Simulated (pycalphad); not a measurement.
All values are pycalphad results on the COST 507 light-alloy database (1999) (1 atm), not direct measurements. The database dates from 1999; later assessments differ in places, in temperatures and in the compounds included. Phase fractions are per mole of atoms.

Task: Compare equilibrium and Scheil-Gulliver solidification of Al-2.84Zn-7Sn (at.%).

Result: Both start at the liquidus, 889 K. In full equilibrium the last liquid goes at 483 K (range 406 K), and at 475 K the alloy holds fcc + bct (Sn). With no diffusion in the solid (Scheil-Gulliver, steps of 2 K) the liquid lasts to an invariant point at 471 K (range 418 K), where the last 0.08 of it freezes; the solid then holds fcc 0.92, bct (Sn) 0.07, hcp (Zn) 0.01.

```
last step ahead of the change, T (K)  liquid left there  liquid composition there (at.%)    solids forming below it
------------------------------------  -----------------  -------------------------------  -------------------------
889                                                1.00                   2.8 Zn, 7.0 Sn                        fcc
492                                                0.08                 17.0 Zn, 81.4 Sn             fcc + hcp (Zn)
471                                                0.08                 13.4 Zn, 85.4 Sn  bct (Sn) + fcc + hcp (Zn)
```
Solids once formed stay as they are in this model, so peritectic reactions do not proceed; the changes are located to one step.
